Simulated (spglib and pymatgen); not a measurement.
Simulated powder pattern, Cu Kα, λ = 1.54184 Å (kinematic, ideal powder, no thermal factors, no anomalous dispersion; the 14 strongest lines at most, above 1 %, up to 2θ = 90°):

```json
[
 {"2θ (°)": "18.35", "I/Imax (%)": "41"},
 {"2θ (°)": "18.93", "I/Imax (%)": "43"},
 {"2θ (°)": "30.05", "I/Imax (%)": "45"},
 {"2θ (°)": "32.06", "I/Imax (%)": "100"},
 {"2θ (°)": "38.40", "I/Imax (%)": "29"},
 {"2θ (°)": "42.04", "I/Imax (%)": "21"},
 {"2θ (°)": "42.87", "I/Imax (%)": "37"},
 {"2θ (°)": "44.51", "I/Imax (%)": "26"},
 {"2θ (°)": "50.86", "I/Imax (%)": "12"},
 {"2θ (°)": "52.05", "I/Imax (%)": "15"},
 {"2θ (°)": "57.14", "I/Imax (%)": "17"},
 {"2θ (°)": "58.02", "I/Imax (%)": "25"},
 {"2θ (°)": "67.04", "I/Imax (%)": "13"},
 {"2θ (°)": "88.78", "I/Imax (%)": "12"}
]
```

Q: Pick the candidate that matches the pattern.
A. Sr5Ni2BiO10, I4/mmm (No. 139), a = b = 5.3448 Å, c = 18.1259 Å, α = β = γ = 90.00°
B. Sr3InNiO6, R-3c, hexagonal axes (No. 167), a = b = 9.7528 Å, c = 11.2823 Å, α = β = 90.00°, γ = 120.00°
C. Sr3NiIrO6, R-3c, hexagonal axes (No. 167), a = b = 9.6720 Å, c = 11.3148 Å, α = β = 90.00°, γ = 120.00°
D. Sr2YIrO6, P2₁/c (No. 14), a = 5.8249 Å, b = 5.8799 Å, c = 10.0839 Å, α = γ = 90.00°, β = 124.90°

A: C, Sr3NiIrO6, R-3c, hexagonal axes (No. 167), a = b = 9.6720 Å, c = 11.3148 Å, α = β = 90.00°, γ = 120.00°

Other candidates: Sr5Ni2BiO10, DFT-relaxed, Materials Project mp-1189753; Sr3InNiO6, DFT-relaxed, Materials Project mp-884346; Sr2YIrO6, DFT-relaxed, Materials Project mp-15887.

Coordinates from mp-18982 of the Materials Project (computed, not measured). (spglib and pymatgen; tolerance 0.01 Å.)
